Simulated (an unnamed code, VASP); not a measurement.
# Cross-check of FeSi2 (Linzhiite) between VASP and the unnamed code

One calculation is typed for both programs; each brings its own data sets and cutoff. How far apart do they land? The cell is taken from a series of VASP runs on this material, whose earlier steps may have relaxed, scaled or displaced it; both programs get it as it stands.

Method: plane waves, with VASP 6.6.1 beside it; single point at PBEsol, DFT+U and band structure at PBEsol, DFT+U, in the unnamed code.

### Step 1. The starting structure

It takes space group P4/mmm (No. 123, tetragonal). Conventional cell: a = 2.658 Å, b = 2.658 Å, c = 5.094 Å, α = 90.00°, β = 90.00°, γ = 90.00°. Nearest to Fe lie 8 Si at 2.33 Å. Nearest to Si lie 4 Fe at 2.33 Å and 1 Si at 2.34 Å. Farther neighbours are not listed.

### Step 2. VASP: single point, PBEsol, DFT+U

With cell and atoms fixed, the geometry can't cause a difference; cores, projectors, grids and the points listed under the comparison can.

Lines of VASP's logs that name or quote its potential files are left out.

INCAR

```
SYSTEM = FeSi2
PREC = Accurate
ENCUT = 400
EDIFF = 1E-06
NELM = 100
ISMEAR = 0
SIGMA = 0.05
LREAL = .FALSE.
ALGO = Normal
GGA = PS
NBANDS = 15
ISPIN = 2
MAGMOM = 3 0 0
LDAU = .TRUE.
LDAUTYPE = 2
LDAUL = 2 -1
LDAUU = 3 0
LDAUJ = 0 0
LDAUPRINT = 1
LASPH = .TRUE.
LMAXMIX = 4
LORBIT = 11
LWAVE = .FALSE.
LCHARG = .TRUE.
ISIF = 2
LELF = .TRUE.
LVHAR = .TRUE.
```

POSCAR

```
FeSi2
1.0
    2.6583888386      0.0000000000      0.0000000000
    0.0000000000      2.6583888386      0.0000000000
    0.0000000000      0.0000000000      5.0936882666
Fe Si
1 2
Direct
    0.0000000000      0.0000000000      0.0000000000
    0.5000000000      0.5000000000      0.2706658671
    0.5000000000      0.5000000000      0.7293341329
```

KPOINTS

```
Automatic mesh
0
Gamma
8 8 5
0 0 0
```

Potentials, in the order of the species: Fe and Si (PBE family, release 64).

Launch:

```
> mpirun -np 2 vasp_std
```

Numbers of over 12 decimals in the logs are rounded to 6 here.

Log:

```text
[banner, memory and clock lines left out]
running    2 mpi-ranks, on    1 nodes
 distrk:  each k-point on    2 cores,    1 groups
 distr:  one band on    1 cores,    2 groups

 POSCAR found type information on POSCAR FeSi
 POSCAR found :  2 types and       3 ions
|                                                                             |
|               ----> ADVICE to this user running VASP <----                  |
|                                                                             |
|     You enforced a specific xc type in the INCAR file but a different       |
|     [... a line on the potential file left out ...]
|     I HOPE YOU KNOW WHAT YOU ARE DOING!                                     |
|                                                                             |

 LDA part: xc-table for (Slater+PW92), standard interpolation
|                                                                             |
|           W    W    AA    RRRRR   N    N  II  N    N   GGGG   !!!           |
|           W    W   A  A   R    R  NN   N  II  NN   N  G    G  !!!           |
|           W    W  A    A  R    R  N N  N  II  N N  N  G       !!!           |
|           W WW W  AAAAAA  RRRRR   N  N N  II  N  N N  G  GGG   !            |
|           WW  WW  A    A  R   R   N   NN  II  N   NN  G    G                |
|           W    W  A    A  R    R  N    N  II  N    N   GGGG   !!!           |
|                                                                             |
|     The number of bands has been changed from the values supplied in        |
|     The orbitals not found in the WAVECAR file will be initialized with     |
|     random numbers, which is usually adequate. For correlated               |
|     calculations, however, you should redo the groundstate calculation.     |
|     I found NBANDS = 15. Now, NBANDS = 16.                                  |
|                                                                             |

 POSCAR, INCAR and KPOINTS ok, starting setup
 FFT: planning ... GRIDC
 FFT: planning ... GRID_SOFT
 FFT: planning ... GRID
 WAVECAR not read
 entering main loop
       N       E                     dE             d eps       ncg     rms          rms(c)
DAV:   1     0.487415710446E+02    0.48742E+02   -0.58794E+03  2960   0.796E+02
DAV:   2    -0.170889204306E+02   -0.65830E+02   -0.58473E+02  3136   0.174E+02
DAV:   3    -0.195368585228E+02   -0.24479E+01   -0.24009E+01  3864   0.374E+01
DAV:   4    -0.195751427300E+02   -0.38284E-01   -0.38256E-01  3248   0.457E+00
DAV:   5    -0.195760611313E+02   -0.91840E-03   -0.91831E-03  3912   0.737E-01    0.193E+01
DAV:   6    -0.216529572115E+02   -0.20769E+01   -0.14663E+01  3480   0.798E+01    0.155E+01
DAV:   7    -0.186957581870E+02    0.29572E+01   -0.83663E+00  3776   0.696E+01    0.645E+00
DAV:   8    -0.187272950841E+02   -0.31537E-01   -0.42999E-01  3792   0.692E+00    0.339E+00
DAV:   9    -0.187947535526E+02   -0.67458E-01   -0.73918E-02  3992   0.395E+00    0.172E+00
DAV:  10    -0.188360180609E+02   -0.41265E-01   -0.45019E-02  4360   0.354E+00    0.735E-01
DAV:  11    -0.188427991376E+02   -0.67811E-02   -0.62905E-03  3976   0.101E+00    0.456E-01
DAV:  12    -0.188459268130E+02   -0.31277E-02   -0.32588E-03  3992   0.854E-01    0.171E-01
DAV:  13    -0.188463625272E+02   -0.43571E-03   -0.38641E-04  4192   0.227E-01    0.760E-02
DAV:  14    -0.188464052403E+02   -0.42713E-04   -0.70901E-05  4392   0.137E-01    0.458E-02
DAV:  15    -0.188464236841E+02   -0.18444E-04   -0.12109E-05  3896   0.543E-02    0.207E-02
DAV:  16    -0.188464276959E+02   -0.40118E-05   -0.41245E-06  3744   0.321E-02    0.621E-03
DAV:  17    -0.188464281600E+02   -0.46409E-06   -0.43641E-07  1672   0.101E-02
   1 F= -.18846428E+02 E0= -.18846196E+02  d E =-.464481E-03  mag=     0.1996
```

From OUTCAR (step 2):

```text
ion  position               nearest neighbor table
   1  0.000  0.000  0.000-   2 2.33   3 2.33   2 2.33   3 2.33   2 2.33   3 2.33   2 2.33   3 2.33

  LATTYP: Found a simple tetragonal cell.
 ALAT       =     2.6583888386
 C/A-ratio  =     1.9160809708

 Subroutine GETGRP returns: Found 16 space group operations
 (whereof 16 operations were pure point group operations)

The static configuration has the point symmetry D_4h.

 Found     45 irreducible k-points:

   k-points           NKPTS =     45   k-points in BZ     NKDIM =     45   number of bands    NBANDS=     16

   dimension x,y,z NGX =    18 NGY =   18 NGZ =   36
   dimension x,y,z NGXF=    36 NGYF=   36 NGZF=   72

   ENCUT  =  400.0 eV  29.40 Ry    5.42 a.u.   4.34  4.34  8.31*2*pi/ulx,y,z

   NELECT =      16.0000    total number of electrons

 k-points in reciprocal lattice and weights: Automatic mesh
   0.00000000  0.00000000  0.00000000       0.003
   0.12500000  0.00000000  0.00000000       0.013
   0.25000000  0.00000000  0.00000000       0.013
   0.37500000  0.00000000  0.00000000       0.013
   0.50000000  0.00000000  0.00000000       0.006
   0.12500000  0.12500000  0.00000000       0.013
   0.25000000  0.12500000  0.00000000       0.025
   0.37500000  0.12500000  0.00000000       0.025
   0.50000000  0.12500000  0.00000000       0.013
[...]
0.50000000  0.37500000  0.40000000       0.025
   0.50000000  0.50000000  0.40000000       0.006

atom =   1  type =  1  l = 2

 onsite density matrix

spin component  1

  0.8060  0.0000  0.0000  0.0000 -0.0000
  0.0000  0.7487 -0.0000  0.0000  0.0000
  0.0000 -0.0000  0.6984 -0.0000 -0.0000
  0.0000  0.0000 -0.0000  0.7487 -0.0000
 -0.0000  0.0000 -0.0000 -0.0000  0.5597

spin component  2

  0.8026  0.0000  0.0000  0.0000 -0.0000
  0.0000  0.7328 -0.0000  0.0000 -0.0000
  0.0000 -0.0000  0.6439 -0.0000  0.0000
  0.0000  0.0000 -0.0000  0.7328  0.0000
 -0.0000 -0.0000  0.0000  0.0000  0.4207

 occupancies and eigenvectors

  o =  0.4207  v =  0.0000  0.0000  0.0000  0.0000  0.0000  0.0000 -0.0000  0.0000 -0.0000  1.0000      0.0000  0.0000  0.0000  0.0000  0.0000  0.0000  0.0000  0.0000  0.0000  0.0000
  o =  0.5597  v =  0.0000 -0.0000  0.0000  0.0000 -1.0000  0.0000  0.0000  0.0000  0.0000  0.0000      0.0000  0.0000  0.0000  0.0000  0.0000  0.0000  0.0000  0.0000  0.0000  0.0000
  o =  0.6439  v =  0.0000  0.0000  0.0000  0.0000  0.0000  0.0000  0.0000  1.0000 -0.0000 -0.0000      0.0000  0.0000  0.0000  0.0000  0.0000  0.0000  0.0000  0.0000  0.0000  0.0000
  o =  0.6984  v =  0.0000 -0.0000  1.0000  0.0000 -0.0000  0.0000  0.0000  0.0000  0.0000  0.0000      0.0000  0.0000  0.0000  0.0000  0.0000  0.0000  0.0000  0.0000  0.0000  0.0000
  o =  0.7328  v =  0.0000  0.0000  0.0000  0.0000  0.0000  0.0000  0.5071 -0.0000 -0.8619  0.0000      0.0000  0.0000  0.0000  0.0000  0.0000  0.0000  0.0000  0.0000  0.0000  0.0000
  o =  0.7328  v =  0.0000  0.0000  0.0000  0.0000  0.0000  0.0000  0.8619 -0.0000  0.5071  0.0000      0.0000  0.0000  0.0000  0.0000  0.0000  0.0000  0.0000  0.0000  0.0000  0.0000
  o =  0.7487  v =  0.0000 -0.1637 -0.0000  0.9865  0.0000  0.0000  0.0000  0.0000  0.0000  0.0000      0.0000  0.0000  0.0000  0.0000  0.0000  0.0000  0.0000  0.0000  0.0000  0.0000
  o =  0.7487  v =  0.0000 -0.9865  0.0000 -0.1637  0.0000  0.0000  0.0000  0.0000  0.0000  0.0000      0.0000  0.0000  0.0000  0.0000  0.0000  0.0000  0.0000  0.0000  0.0000  0.0000
  o =  0.8026  v =  0.0000  0.0000  0.0000  0.0000  0.0000  1.0000  0.0000  0.0000  0.0000  0.0000      0.0000  0.0000  0.0000  0.0000  0.0000  0.0000  0.0000  0.0000  0.0000  0.0000
  o =  0.8060  v =  1.0000  0.0000  0.0000  0.0000  0.0000  0.0000  0.0000  0.0000  0.0000  0.0000      0.0000  0.0000  0.0000  0.0000  0.0000  0.0000  0.0000  0.0000  0.0000  0.0000

 average (electrostatic) potential at core
       1 -38.6430       2 -79.4631       3 -79.4631

 E-fermi :  10.1749

 spin component 1
 k-point     1 :       0.0000    0.0000    0.0000
  band No.  band energies     occupation
    ...
      4       6.4243      1.00000
      5       8.2553      1.00000
      6       8.2622      1.00000
      7       8.2622      1.00000
      8       8.9149      1.00000
      9      14.9874      0.00000
     10      14.9874      0.00000
     11      16.7715      0.00000
     12      17.3979      0.00000
     13      18.2376      0.00000
    ...

 k-point     2 :       0.1250    0.0000    0.0000
  band No.  band energies     occupation
    ...
      4       6.4082      1.00000
      5       8.0098      1.00000
      6       8.2359      1.00000
      7       8.3194      1.00000
      8       8.6556      1.00000
      9      12.5463      0.00000
     10      15.4050      0.00000
     11      16.4311      0.00000
     12      17.1647      0.00000
     13      17.9062      0.00000
    ...

 k-point     3 :       0.2500    0.0000    0.0000
  band No.  band energies     occupation
    ...
      4       5.8132      1.00000
      5       7.4004      1.00000
      6       7.9483      1.00000
      7       8.1120      1.00000
      8       8.4609      1.00000
      9      10.4421      0.00000
     10      13.9665      0.00000
     11      15.8036      0.00000
     12      16.4836      0.00000
     13      18.1605      0.00000
    ...

 k-point     4 :       0.3750    0.0000    0.0000
  band No.  band energies     occupation
    ...
      5       6.7104      1.00000
      6       7.4492      1.00000
      7       7.6466      1.00000
      8       8.6071      1.00000
      9      10.0843      0.99481
     10      12.1578      0.00000
     11      13.4029      0.00000
     12      17.9422      0.00000
     13      18.2050      0.00000
     14      19.6301      0.00000
    ...

 k-point     5 :       0.5000    0.0000    0.0000
  band No.  band energies     occupation
    ...
      5       6.3465      1.00000
      6       6.7677      1.00000
      7       7.4703      1.00000
      8       8.6692      1.00000
      9      10.1217      0.93377
     10      11.4876      0.00000
     11      12.5289      0.00000
     12      18.2204      0.00000
     13      19.0041      0.00000
     14      20.7144      0.00000
    ...

 k-point     6 :       0.1250    0.1250    0.0000
  band No.  band energies     occupation
    ...
      4       6.4521      1.00000
      5       7.7443      1.00000
      6       8.1447      1.00000
      7       8.4208      1.00000
      8       8.4383      1.00000
      9      12.4156      0.00000
     10      13.4148      0.00000
     11      16.1426      0.00000
     12      17.5036      0.00000
     13      18.1411      0.00000
    ...

  Total        0.0011370      0.0011370     -0.0024741      0.0000000      0.0000000     -0.0000000
  in kB        0.0506078      0.0506078     -0.1101165      0.0000000      0.0000000     -0.0000000
  external PRESSURE =      -0.0029669 kB  Pullay stress =       0.0000000 kB

  energy-cutoff  :      400.00
  volume of cell :       36.00
      direct lattice vectors                 reciprocal lattice vectors
     2.658388839  0.000000000  0.000000000     0.376167694  0.000000000  0.000000000
     0.000000000  2.658388839  0.000000000     0.000000000  0.376167694  0.000000000
     0.000000000  0.000000000  5.093688267     0.000000000  0.000000000  0.196321398

 POSITION                                       TOTAL-FORCE (eV/Angst)
 -----------------------------------------------------------------------------------
      0.00000      0.00000      0.00000         0.000000      0.000000      0.000000
      1.32919      1.32919      1.37869        -0.000000     -0.000000      0.002313
      1.32919      1.32919      3.71500         0.000000     -0.000000     -0.002313
 -----------------------------------------------------------------------------------
    total drift:                                0.000000      0.000000      0.000000

  FREE ENERGIE OF THE ION-ELECTRON SYSTEM (eV)
  ---------------------------------------------------
  free  energy   TOTEN  =       -18.8464281600 eV

  energy  without entropy=      -18.8459636794  energy(sigma->0) =      -18.84619592

 total charge
# of ion       s       p       d       tot
------------------------------------------
    1        0.475   0.728   6.847   8.050
    2        0.732   0.902   0.000   1.634
    3        0.732   0.902   0.000   1.634
--------------------------------------------------
tot          1.938   2.532   6.847  11.317

 magnetization (x)
# of ion       s       p       d       tot
------------------------------------------
    1       -0.002  -0.005   0.229   0.222
    2       -0.002  -0.006   0.000  -0.008
    3       -0.002  -0.006   0.000  -0.008
--------------------------------------------------
tot         -0.006  -0.017   0.229   0.206

[... 6 further parts left out ...]
```

A U on the itinerant d states of such a compound is hard to justify; it moves the bands at the Fermi level.

(Part 1 of 3 ends here.)

[Lines on the potential files, build, host, timing and source positions are cut from VASP's logs without a mark.]

[Logs are printed without paths, hosts, clocks, repeated set-up lines and the standing remarks that a program may print on its own settings, such as how far it seeks lower states.]

[Hosts, paths, dates, database ids (printed as entryN), source tags and the programs' standing remarks are cut or masked in the printed files.]
